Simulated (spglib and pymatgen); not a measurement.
## HoGeIr in Pnma

Space group Pnma (No. 62); a = 6.831 Å, b = 4.274 Å, c = 7.564 Å, α = β = γ = 90.00°

```json
[
 {"atom": "Ho", "site": "4c", "symmetry": ".m.", "x": "0.0043", "y": "0.2500", "z": "0.3076"},
 {"atom": "Ge", "site": "4c", "symmetry": ".m.", "x": "0.2082", "y": "0.7500", "z": "0.1110"},
 {"atom": "Ir", "site": "4c", "symmetry": ".m.", "x": "0.1597", "y": "0.2500", "z": "0.9350"}
]
```

Question: How many optical modes are there at Γ, of which symmetry, and which show in IR and Raman spectra?

Answer: Point group mmm, 12 atoms in the primitive cell, 36 modes. Γ = 6Ag + 3B1g + 6B2g + 3B3g + 3Au + 6B1u + 3B2u + 6B3u. Acoustic: B1u + B2u + B3u. IR active: 5B1u + 2B2u + 5B3u. Raman active: 6Ag + 3B1g + 6B2g + 3B3g. Silent: 3Au. (Labels as in phonopy's character tables, standard setting.)

Coordinates from mp-21073 of the Materials Project (computed, not measured). (spglib and pymatgen; tolerance 0.01 Å.)
